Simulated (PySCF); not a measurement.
Gas-phase reaction: 2 Ge(CH3)4 → 2 CH3GeH3 + C2H6 + C4H6 (butadiene)

Computed with PySCF and rigid-rotor harmonic-oscillator thermochemistry at 1 bar. † marks an energy on the PBE0/def2-TZVP geometry and frequencies; other levels use their own. MP2 freezes the core. 6-31G* has spherical d functions here. All species are closed-shell singlets. Ge: all electrons, no relativistic terms. MP2 isn't extrapolated to the basis-set limit; its ΔH°(298 K) is 305.9 kJ in def2-SVP and 376.2 kJ in def2-TZVPP. The harmonic model lacks anharmonicity and excited electronic states, which grow with temperature; levels with a mode under 35 cm⁻¹ are left out. Internal rotation in Ge(CH3)4, CH3GeH3, C2H6, C4H6 (butadiene) is treated as a harmonic vibration of one conformer, which makes the entropy rough.

ΔH° and ΔS° at 298 K: BLYP/def2-TZVP† 230 kJ, 287 J/K; HF/6-31G* 238 kJ, 295 J/K; HF/def2-TZVP† 242 kJ, 287 J/K; MP2/def2-SVP† 306 kJ, 287 J/K.

Problem. With the heat capacities included, give log10 K (1 bar) at 500, 800, 1200, 1400, 1600 K from BLYP/def2-TZVP†, HF/6-31G*, HF/def2-TZVP†, MP2/def2-SVP†.

Solution. 
| T (K) | BLYP/def2-TZVP† | HF/6-31G* | HF/def2-TZVP† | MP2/def2-SVP† |
|---|---|---|---|---|
| 500 | -9.3 | -9.6 | -10.5 | -17.2 |
| 800 | -0.7 | -0.8 | -1.4 | -5.6 |
| 1200 | 3.9 | 4.0 | 3.4 | 0.6 |
| 1400 | 5.1 | 5.3 | 4.7 | 2.3 |
| 1600 | 6.0 | 6.2 | 5.7 | 3.6 |
